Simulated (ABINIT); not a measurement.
ABINIT 10.0.3, DFT, PBE, plane waves, JTH v2.0 PBE PAW: CdS, supercell, atoms displaced (from the phase in space group 186, mp-672) (S4Cd4), 8 atoms. Basis and mesh were picked for this test and aren't claimed converged.

| Item | Value |
|---|---|
| cell | 8.34, 4.17, 6.78 Å; 90, 90, 120° |
| distance to the nearest atom | 2.48 to 2.51 Å |
| task | scf |
| ecut | 15 Ha |
| pawecutdg | 30 Ha |
| nband | 40 |
| k mesh (ngkpt) | 2×4×2 |
| shiftk | 0×0×0 |
| nstep | 100 |
| tolvrs | 1e-09 |
| occopt | 7 |
| tsmear | 0.002 Ha |
| diemac | 12 |
| prtwf | 0 |
| prtden | 0 |
| iscf | 17 (default) |
| npulayit | 7 (default) |
| diemix | 0.7 (default) |
| dielng | 1.07748 (default) |
| kptopt | 1 (default) |
| k-points after symmetry | 12 |
| bands | 40 |
| symmetry operations | 1 |

One run each.

All on 2 ranks. Base settings, kept where nothing else is said: paral_kgb = 1, np_spkpt = 2, npband = 1, npfft = 1, bandpp = 40, wfoptalg = 114, nline = 4 (default), istwfk = set by the k-point (default), tolrde = 0.005 (default), rmm_diis = 0 (default). The settings tried:
- rmm_diis = 1
- wfoptalg = 111, nline = 6, istwfk = *1
- the base settings
- nline = 3
- nline = 6
- rmm_diis = -1
- paral_kgb = 0, wfoptalg = 10 (default), rmm_diis = 1
- wfoptalg = 111, nline = 3, istwfk = *1
- tolrde = 0.001
- bandpp = 20
- bandpp = 4
- paral_kgb = 0, wfoptalg = 10 (default)
- nline = 2
- bandpp = 8

Which settings need the fewest SCF iterations, which the most, and do any fail to converge?

Fewest SCF iterations, with those close behind: nline = 6 (11); the base settings (12); tolrde = 0.001 (12); bandpp = 20 (13); nline = 3 (14). Most among those that reach the base run's result: rmm_diis = -1 (50); wfoptalg = 111, nline = 3, istwfk = *1 (49); paral_kgb = 0, wfoptalg = 10 (default), rmm_diis = 1 (45). No count from: wfoptalg = 111, nline = 6, istwfk = *1 (ended without a message, by the program's fault or the machine's). All the others converged.

| setting | SCF iterations | end |
|---|---|---|
| nline = 6 | 11 | converged |
| the base settings | 12 | converged |
| tolrde = 0.001 | 12 | converged |
| bandpp = 20 | 13 | converged |
| nline = 3 | 14 | converged |
| bandpp = 8 | 19 | converged |
| paral_kgb = 0, wfoptalg = 10 (default) | 22 | converged |
| bandpp = 4 | 27 | converged |
| nline = 2 | 36 | converged |
| rmm_diis = 1 | 43 | converged |
| paral_kgb = 0, wfoptalg = 10 (default), rmm_diis = 1 | 45 | converged |
| wfoptalg = 111, nline = 3, istwfk = *1 | 49 | converged |
| rmm_diis = -1 | 50 | converged |

An iteration's cost differs between solvers, so these counts don't give the time.
